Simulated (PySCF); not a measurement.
Gas-phase reaction: GeH₂ + 4 O → GeO₂ + H₂O₂

Computed with PySCF and rigid-rotor harmonic-oscillator thermochemistry at 1 bar. † marks an energy on the PBE0/def2-TZVP geometry and frequencies; other levels use their own. 6-31G* has spherical d functions here. Open shells (unrestricted): O (multiplicity 3); the rest are closed-shell singlets. Spin-orbit splitting is ignored; it lowers the true energy and changes the entropy of O. Ge: all electrons, no relativistic terms. GeH₂, GeO₂: computed as isolated molecules; such fragments, hydroxides, amides, oligomers or adducts are transient or little studied in the gas.

| level | ΔH°(298 K), kJ |
|---|---|
| BLYP/def2-TZVP† | -1521 |
| HF/6-31G* | ___ |
| HF/def2-TZVP† | ___ |
| PBE/def2-TZVP† | -1604 |
| PBE0/def2-TZVP | -1410 |

Task: Fill in the missing entries.

Result: 
- HF/6-31G*, ΔH°(298 K), kJ: -358
- HF/def2-TZVP†, ΔH°(298 K), kJ: -452
